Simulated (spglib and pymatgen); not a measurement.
## NaNb(CuS₂)₂ in Ama2

Space group Ama2 (No. 40); a = 7.499 Å, b = 18.423 Å, c = 5.525 Å, α = β = γ = 90.00°

```tsv
atom	site	symmetry	x	y	z
Na	4b	m..	0.7500	0.1810	0.0072
Nb	4b	m..	0.2500	0.1119	0.7519
Cu	4b	m..	0.2500	0.1058	0.2523
Cu	4a	..2	0.0000	0.0000	0.7294
S	4b	m..	0.2500	0.0060	0.9864
S	8c	1	0.0001	0.3930	0.0063
S	4b	m..	0.2500	0.2101	0.0082
```

The cell is strained by +3 % along [100]; perpendicular directions and fractional coordinates are kept.

Question: Give the symmetry of the changed crystal and its independent sites.

Answer: Orthorhombic, point group mm2 (order 4, from 4), Pearson symbol oS32. (No energy is implied.) Sites in one of the equivalent settings:

Space group Ama2 (No. 40); a = 7.7239 Å, b = 18.4226 Å, c = 5.5253 Å, α = β = γ = 90.00°

```csv
atom,site,symmetry,x,y,z
Na,4b,m..,0.7500,0.1810,0.0072
Nb,4b,m..,0.2500,0.1119,0.7519
Cu,4b,m..,0.2500,0.1058,0.2523
Cu,4a,..2,0.0000,0.0000,0.7294
S,4b,m..,0.2500,0.0060,0.9864
S,8c,1,0.0001,0.3930,0.0063
S,4b,m..,0.2500,0.2101,0.0082
```

Structure: Materials Project mp-1189564, relaxed with DFT. (spglib and pymatgen; tolerance 0.01 Å.)
